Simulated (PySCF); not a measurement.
Gas-phase reaction: WF5OH + H2O2 ⇌ WO3 + 3 H + 5 F

Method: PySCF energies (xtb for GFN2) plus ideal-gas RRHO corrections (1 bar). S°(298 K) at PBE0/def2-TZVP differs from the NASA 1993 table for H2O2 (-8 J/mol/K); whether the harmonic model or the table's entry is off was not settled. † marks an energy on the PBE0/def2-TZVP geometry and frequencies; other levels use their own. MP2 freezes the core. Open shells (unrestricted): H (multiplicity 2), F (multiplicity 2, electronic degeneracy 6); the rest are closed-shell singlets. GFN2 has no spin-polarisation term. Spin-orbit splitting is ignored; it lowers the true energy and changes the entropy of F. B3LYP is the form with VWN-RPA correlation. W: scalar-relativistic def2 core potential, no spin-orbit coupling. No R ln 2 is added for the mirror-image form of H2O2. WF5OH: computed as isolated molecules; such fragments, hydroxides, amides, oligomers or adducts are transient or little studied in the gas. MP2 isn't extrapolated to the basis-set limit; its ΔH°(298 K) is 2367.8 kJ in def2-SVP and 2495.3 kJ in def2-TZVPP. The harmonic model lacks anharmonicity and excited electronic states, which grow with temperature; levels with a mode under 35 cm⁻¹ are left out. Internal rotation in H2O2 is treated as a harmonic vibration of one conformer, which makes the entropy rough. Soft modes under 120 cm⁻¹ make the harmonic entropy rough for WF5OH. Warning, point group unlike the PBE0 one: H2O2, WF5OH (GFN2-xTB).

ΔH° and ΔS° at 298 K: B3LYP/def2-TZVP† 2541 kJ, 812 J/K; BLYP/def2-TZVP† 2564 kJ, 812 J/K; GFN2-xTB 3369 kJ, 821 J/K; HF/def2-TZVP† 1801 kJ, 812 J/K; MP2/def2-SVP† 2368 kJ, 812 J/K; PBE/def2-SVP 2685 kJ, 799 J/K.

Problem. With the heat capacities included, give log10 K (1 bar) at 500, 800, 1000, 1200, 2500 K from B3LYP/def2-TZVP†, BLYP/def2-TZVP†, GFN2-xTB, HF/def2-TZVP†, MP2/def2-SVP†, PBE/def2-SVP.

Solution. 
```
T (K)  B3LYP/def2-TZVP†  BLYP/def2-TZVP†  GFN2-xTB  HF/def2-TZVP†  MP2/def2-SVP†  PBE/def2-SVP
-----  ----------------  ---------------  --------  -------------  -------------  ------------
500              -222.8           -225.2    -308.9         -145.5         -204.7        -238.5
800              -122.8           -124.3    -176.5          -74.5         -111.5        -132.9
1000              -89.4            -90.6    -132.3          -50.8          -80.4         -97.7
1200              -67.1            -68.2    -102.8          -34.9          -59.6         -74.2
2500               -9.2             -9.7     -26.2            6.3           -5.5         -13.0
```
